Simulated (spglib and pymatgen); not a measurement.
Space group C2/m (No. 12); a = 18.604 Å, b = 5.184 Å, c = 8.522 Å, α = γ = 90.00°, β = 96.90°

```csv
atom,site,symmetry,x,y,z
Mg,4i,m,0.2804,0.0000,0.0845
Mg,4i,m,0.0549,0.5000,0.3841
Mg,4i,m,0.2910,0.0000,0.4442
Mg,4i,m,0.4218,0.0000,0.0024
Mg,4i,m,0.0199,0.0000,0.1814
Ir,4i,m,0.3683,0.5000,0.0277
Ir,8j,1,0.1682,0.2504,0.2295
Ir,2c,2/m,0.5000,0.5000,0.5000
Ir,4i,m,0.2157,0.0000,0.7410
Ir,4i,m,0.1358,0.0000,0.4664
Ir,8j,1,0.4093,0.2336,0.2957
```

### Question
Do the factor-group analysis of the Γ-point phonons.

### Answer
Point group 2/m, 25 atoms in the primitive cell, 75 modes. Γ = 22Ag + 14Bg + 15Au + 24Bu. Acoustic: Au + 2Bu. IR active: 14Au + 22Bu. Raman active: 22Ag + 14Bg. Silent: none. (Labels as in phonopy's character tables, standard setting.)

The structure is the DFT-relaxed one (GGA, GGA+U or r2SCAN) of Materials Project entry mp-1210677. Worked out with spglib and pymatgen to 0.01 Å.
